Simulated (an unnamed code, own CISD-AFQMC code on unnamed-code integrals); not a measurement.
Series nitrenes, diatomics and small unsaturated species, computed as singlets and as triplets. All species are isolated molecules in the gas phase. One relaxed conformer stands for each flexible species; it need not be the lowest. Strings in code marks are SMILES.

Quantity: adiabatic spin-state energy, in eV. The DFT solution of `[CH+]` and `[BH]` is unstable or spin-contaminated; the geometry comes from it. HF references are unrestricted for open shells and restricted for singlets. The restricted reference of `[BH]`, `[AlH]`, `[CH+]` and `[SiH+]` is unstable towards unrestricted orbitals. AFQMC values (own CISD-AFQMC code on the unnamed code integrals) carry a statistical error of up to ±0.005 eV (one standard error) and the bias of the phaseless constraint.

Level 1: composite: frozen-core CCSD(T) with HF/cc-pVQZ and the correlation energy extrapolated as X^-3 from cc-pVTZ and cc-pVQZ, plus full CI minus CCSD(T) in cc-pVDZ // B3LYP-D3(BJ)/def2-TZVP (unnamed code)
Level 2: composite: frozen-core CCSD(T) with HF/cc-pVQZ and the correlation energy extrapolated as X^-3 from cc-pVTZ and cc-pVQZ, plus phaseless AFQMC minus CCSD(T) in cc-pVDZ // B3LYP-D3(BJ)/def2-TZVP (unnamed code)
Level 3: frozen-core CCSD(T)/cc-pVQZ // B3LYP-D3(BJ)/def2-TZVP (unnamed code)
Level 4: PBE/cc-pVTZ // B3LYP-D3(BJ)/def2-TZVP (unnamed code)

```json
[
 {"species": "`[CH+]`: multiplicity 3 minus multiplicity 1", "level 1": "1.22", "level 2": "1.22", "level 3": "1.20", "level 4": "0.77"},
 {"species": "`[BH]`: multiplicity 3 minus multiplicity 1", "level 1": "1.33", "level 2": "1.33", "level 3": "1.32", "level 4": "0.94"},
 {"species": "`[SiH+]`: multiplicity 3 minus multiplicity 1", "level 1": "2.27", "level 2": "2.27", "level 3": "2.26", "level 4": "1.99"},
 {"species": "`[AlH]`: multiplicity 3 minus multiplicity 1", "level 1": "1.88", "level 2": "1.88", "level 3": "1.87", "level 4": "1.69"}
]
```
